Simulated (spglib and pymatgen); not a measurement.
```cif
data_Dy2Ga2Zn2
_chemical_formula_sum 'Dy2 Zn2 Ga2'
_space_group_name_H-M_alt 'P63/mmc'
_space_group_IT_number 194
_space_group_name_Hall '-P 6c 2c'
_cell_length_a 4.35429
_cell_length_b 4.35429
_cell_length_c 7.24542
_cell_angle_alpha 90.000
_cell_angle_beta 90.000
_cell_angle_gamma 120.000
loop_
_atom_site_label
_atom_site_type_symbol
_atom_site_symmetry_multiplicity
_atom_site_Wyckoff_symbol
_atom_site_fract_x
_atom_site_fract_y
_atom_site_fract_z
_atom_site_occupancy
Dy1 Dy 2 a 0.00000 0.00000 0.00000 1
Zn1 Zn 2 d 0.66667 0.33333 0.25000 1
Ga1 Ga 2 c 0.33333 0.66667 0.25000 1
```

**Question.** How many optical modes are there at Γ, of which symmetry, and which show in IR and Raman spectra?

**Answer.** Point group 6/mmm, 6 atoms in the primitive cell, 18 modes. Γ = 2B1g + 2E2g + 3A2u + B2u + 3E1u + E2u. Acoustic: A2u + E1u. IR active: 2A2u + 2E1u. Raman active: 2E2g. Silent: 2B1g + B2u + E2u. (Labels as in phonopy's character tables, standard setting.)

**Question.** Which tensor components does the point group allow?

**Answer.** 
```
Quantity                                                                                Value
------------------------  -------------------------------------------------------------------
Point group                                                                             6/mmm
Centre of inversion                                                                       yes
Chiral (Sohncke) group                                                                     no
Spontaneous polarisation                                                            forbidden
Dielectric tensor                                       2 independent; non-zero ε11, ε22, ε33
Piezoelectric tensor                                                                 all zero
Elastic tensor            5 independent; non-zero C11, C12, C13, C22, C23, C33, C44, C55, C66
```

(Cartesian frame: a along x, b in the xy plane; Voigt indices.)

Coordinates from mp-1018682 of the Materials Project (computed, not measured). (spglib and pymatgen; tolerance 0.01 Å.)
